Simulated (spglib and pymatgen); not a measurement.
Space group Fm-3m (No. 225); a = b = c = 9.2668 Å, α = β = γ = 90.00°

| atom | site | symmetry | x | y | z |
|---|---|---|---|---|---|
| K | 4b | m-3m | 0.5000 | 0.5000 | 0.5000 |
| Tl | 8c | -43m | 0.2500 | 0.2500 | 0.2500 |
| Mo | 4a | m-3m | 0.0000 | 0.0000 | 0.0000 |
| F | 24e | 4m.m | 0.0000 | 0.0000 | 0.2264 |

Question: What layers does a cut along (001) meet, and what is the surface unit cell?

Answer: Surface mesh 6.553 Å × 6.553 Å, angle 90.0°, area 42.94 Å². The stacking repeats (up to a lateral shift) every 4.633 Å. Layers (atoms within 0.1 Å grouped), per mesh:

```
layer  height (Å)    atoms  gap to next (Å)
-----  ----------  -------  ---------------
1            0.00        F             0.22
2            0.22      Tl2             0.22
3            0.44        F             2.10
4            2.54  F4 K Mo             2.10
```

Coordinates from mp-560959 of the Materials Project (computed, not measured). By spglib and pymatgen, symprec 0.01 Å.
